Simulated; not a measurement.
## Si (diamond structure), cut as (110) film, 6 layers, monofluoride, F-ended, Si12F4: energy against strain

All values below come from PBE (plane waves to 420 eV, PAW).

Model cells with vacuum, atoms relaxed in the symmetry of the start, in-plane lattice strained and held; no spin polarisation, no spin-orbit coupling. Energies count from the lowest member. All 6 runs at hand. Cells whose bonds changed on relaxing are not counted.

```
strain ε (%)  energy (meV/atom)   fit  residual
------------  -----------------  ----  --------
-4.0                       36.8  36.5       0.3
-2.0                       10.9  11.4      -0.5
-1.0                        3.8   4.0      -0.2
1.0                         0.0  -0.7       0.7
4.0                        17.6  17.8      -0.2
```

Least squares on these 5 rows with a + b·ε + c·ε² gives a = -0.01751, b = -2.338, c = 1.698; the standard error (residuals over rows less coefficients) is 0.67 meV/atom. The parabola has its minimum at ε = 0.7 %.

Problem. One run of the series is withheld: strain ε (%) 2.0. What does the fit predict for it, and what does the run give?

Solution. The fit gives 2.1 meV/atom; the run gives 3.0 meV/atom. The fit is low by 0.9 meV/atom, within twice its standard error.
